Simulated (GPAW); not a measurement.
# Magnetic state of 1 ML Co on Ag(111), fcc site, 3 substrate layers from several starts

Does 1 ML Co on Ag(111), fcc site, 3 substrate layers prefer parallel or opposed moments, or none?

Program: GPAW 26.7.0. Level of theory: PBE; plane waves with GPAW's PAW setups, scalar-relativistic. Results are calculated unless marked as measured.

Most raw output is cut from this account.

**1. Set-up**

The cell holds 4 atoms: 3 Ag and 1 Co. Its edges and angles: a = 2.889 Å, b = 2.889 Å, c = 20.834 Å, α = 90.0°, β = 90.0°, γ = 120.0°. pseudomorphic film on the substrate's lattice, hard-sphere layer spacings, unrelaxed, 14 A of vacuum. Vacuum lies along c.

**2. Start 1: ferro +**

The parallel start comes first: it fits the smallest cell, keeps the most symmetry and shows whether parallel moments form.

order1.py reads:

```python
import json
import numpy as np
from ase import Atoms
from ase.parallel import paropen, parprint
from gpaw import GPAW

atoms = Atoms(['Ag', 'Ag', 'Ag', 'Co'],
    cell=[[2.888885, 0.0, 0.0],
         [-1.444442, 2.501848, 0.0],
         [0.0, 0.0, 20.833689]],
    scaled_positions=[[0.0, 0.0, 0.335994],
         [0.666667, 0.333333, 0.449213],
         [0.333333, 0.666667, 0.562432],
         [0.0, 0.0, 0.664006]],
    pbc=True,
    magmoms=[0.0, 0.0, 0.0, 2.0])
atoms.calc = GPAW(mode={'name': 'pw', 'ecut': 500},
    xc='PBE',
    kpts={'size': (14, 14, 1), 'gamma': True},
    occupations={'name': 'fermi-dirac', 'width': 0.05},
    convergence={'density': 1e-05, 'energy': 1e-05},
    maxiter=250,
    symmetry={'tolerance': 1e-4},
    txt='order1.txt')
e = atoms.get_potential_energy(force_consistent=True)
res = {'free_energy': e, 'energy_sigma0': atoms.get_potential_energy(), 'fermi_energy': atoms.calc.get_fermi_level()}
res['moments'] = atoms.get_magnetic_moments().tolist()
res['total'] = atoms.get_magnetic_moment()
parprint('site moments (muB):', np.round(res['moments'], 3))
parprint(f"total moment: {res['total']:.3f} muB")
parprint(f'free energy: {e:.6f} eV')
atoms.calc.write('order1.gpw')
with paropen('results.json', 'w') as f:
    json.dump(res, f)
```

On the command line:

```sh
$ OMP_NUM_THREADS=1 mpirun -n 4 gpaw python order1.py > order1.log
```

Wall time 54 s (4 MPI ranks of Arm Neoverse V2, shared host); peak memory 1 GiB.

Spin moment in the augmentation sphere by atom:

```tsv
atom	spin moment in the augmentation sphere (μB)
Ag1	0.01
Ag2	0.01
Ag3	0.00
Co4	1.95
```

Numbers from this step:

* magnetization: 1.944 μB
* final state: ferromagnetic

After 22 cycles the largest moment stands at 1.95 μB.

**3. Run 2 (antiferro q=(0,1/2,0) +-)**

An opposed order shows whether the pairs that it reverses prefer unlike signs.

This order needs a doubled cell of 8 atoms. Its mesh is chosen so that both cells sample the same points.

order2.py reads:

```python
import json
import numpy as np
from ase import Atoms
from ase.parallel import paropen, parprint
from gpaw import GPAW

atoms = Atoms(['Ag', 'Ag', 'Ag', 'Ag', 'Ag', 'Ag', 'Co', 'Co'],
    cell=[[2.888885, 0.0, 0.0],
         [-2.888884, 5.003696, 0.0],
         [0.0, 0.0, 20.833689]],
    scaled_positions=[[0.0, 0.0, 0.335994],
         [0.0, 0.5, 0.335994],
         [0.666667, 0.1666665, 0.449213],
         [0.666667, 0.6666665, 0.449213],
         [0.333333, 0.3333335, 0.562432],
         [0.333333, 0.8333335, 0.562432],
         [0.0, 0.0, 0.664006],
         [0.0, 0.5, 0.664006]],
    pbc=True,
    magmoms=[0.0, 0.0, 0.0, 0.0, 0.0, 0.0, 2.0, -2.0])
atoms.calc = GPAW(mode={'name': 'pw', 'ecut': 500},
    xc='PBE',
    kpts={'size': (14, 7, 1), 'gamma': True},
    occupations={'name': 'fermi-dirac', 'width': 0.05},
    convergence={'density': 1e-05, 'energy': 1e-05},
    maxiter=250,
    symmetry={'tolerance': 1e-4},
    txt='order2.txt')
e = atoms.get_potential_energy(force_consistent=True)
res = {'free_energy': e, 'energy_sigma0': atoms.get_potential_energy(), 'fermi_energy': atoms.calc.get_fermi_level()}
res['moments'] = atoms.get_magnetic_moments().tolist()
res['total'] = atoms.get_magnetic_moment()
parprint('site moments (muB):', np.round(res['moments'], 3))
parprint(f"total moment: {res['total']:.3f} muB")
parprint(f'free energy: {e:.6f} eV')
atoms.calc.write('order2.gpw')
with paropen('results.json', 'w') as f:
    json.dump(res, f)
```

On the command line:

```sh
$ OMP_NUM_THREADS=1 mpirun -n 4 gpaw python order2.py > order2.log
```

The job ended after 17 min (4 MPI ranks; peak memory 2.2 GiB).

Spin moment in the augmentation sphere by atom:

```tsv
atom	spin moment in the augmentation sphere (μB)
Ag1	0.00
Ag2	0.00
Ag3	0.00
Ag4	0.00
Ag5	-0.01
Ag6	0.01
Co7	1.85
Co8	-1.85
```

Read from the output:

| Property | Result |
| --- | --- |
| magnetization | 0 μB |
| final state | antiferromagnetic |

It lies 141 meV a seeded atom over the first start, and its largest moment is 1.85 μB against 1.95 μB.

**4. Order 3, typed as no spin polarisation**

This run holds no moments, which gives a state to set the others against.

nospin.py reads:

```python
import json
import numpy as np
from ase import Atoms
from ase.parallel import paropen, parprint
from gpaw import GPAW

atoms = Atoms(['Ag', 'Ag', 'Ag', 'Co'],
    cell=[[2.888885, 0.0, 0.0],
         [-1.444442, 2.501848, 0.0],
         [0.0, 0.0, 20.833689]],
    scaled_positions=[[0.0, 0.0, 0.335994],
         [0.666667, 0.333333, 0.449213],
         [0.333333, 0.666667, 0.562432],
         [0.0, 0.0, 0.664006]],
    pbc=True)
atoms.calc = GPAW(mode={'name': 'pw', 'ecut': 500},
    xc='PBE',
    kpts={'size': (14, 14, 1), 'gamma': True},
    occupations={'name': 'fermi-dirac', 'width': 0.05},
    convergence={'density': 1e-05, 'energy': 1e-05},
    maxiter=250,
    symmetry={'tolerance': 1e-4},
    txt='nospin.txt')
e = atoms.get_potential_energy(force_consistent=True)
res = {'free_energy': e, 'energy_sigma0': atoms.get_potential_energy(), 'fermi_energy': atoms.calc.get_fermi_level()}
parprint(f'free energy: {e:.6f} eV')
atoms.calc.write('nospin.gpw')
with paropen('results.json', 'w') as f:
    json.dump(res, f)
```

On the command line:

```sh
$ OMP_NUM_THREADS=1 mpirun -n 4 gpaw python nospin.py > nospin.log
```

The job ended after 23 s (4 MPI ranks; peak memory 0.85 GiB; 90 s of CPU time).

Read from the output:

```yaml
final_state: non-magnetic (no spin polarisation)
```

It lies 497 meV a seeded atom over the first start.

**5. Ranking**

These are free energies at a smearing of 0.05 eV, so its entropy term is in the differences. They are divided by the number of seeded atoms, so that cells of unlike size compare. Wavevectors q in the names are fractions of the reciprocal vectors of the first run's cell.

Orders:

```tsv
start	final state	typed order kept	energy over the lowest (meV a seeded atom)	largest site moment (μB)	net moment (μB a primitive cell)	mesh matched	CPU time (s)
ferro +	ferromagnetic	yes	0	1.949	1.944	yes	217.5
antiferro q=(0,1/2,0) +-	antiferromagnetic	yes	141.3	1.849	0	yes	4105
no spin polarisation	non-magnetic	-	497.3	0	0	yes	89.77
```

**6. Results**

- lowest state found: ferromagnetic (typed ferro +)
- largest site moment: 1.95 μB
- next state: antiferromagnetic, 141 meV a seeded atom higher
- energy gained by spin polarisation: 497 meV a seeded atom

**Reading.** The lowest state found is ferromagnetic, reached from the start ferro +, with moments up to 1.95 μB. The next state costs 141 meV a seeded atom. Only 3 starts are shown; other collinear patterns, canted and longer-period orders are not.

[Logs and program files are shortened in this print: banners, set-up blocks, solver, clock and traceback lines can be left out without a mark of their own.]

[Logs are printed without paths, hosts, clocks, repeated set-up lines and the standing remarks that a program may print on its own settings, such as how far it seeks lower states.]

[Hosts, paths, dates, database ids (printed as entryN), source tags and the programs' standing remarks are cut or masked in the printed files.]

[Where a cell is said to come from a database of computed structures, the database is the Materials Project.]
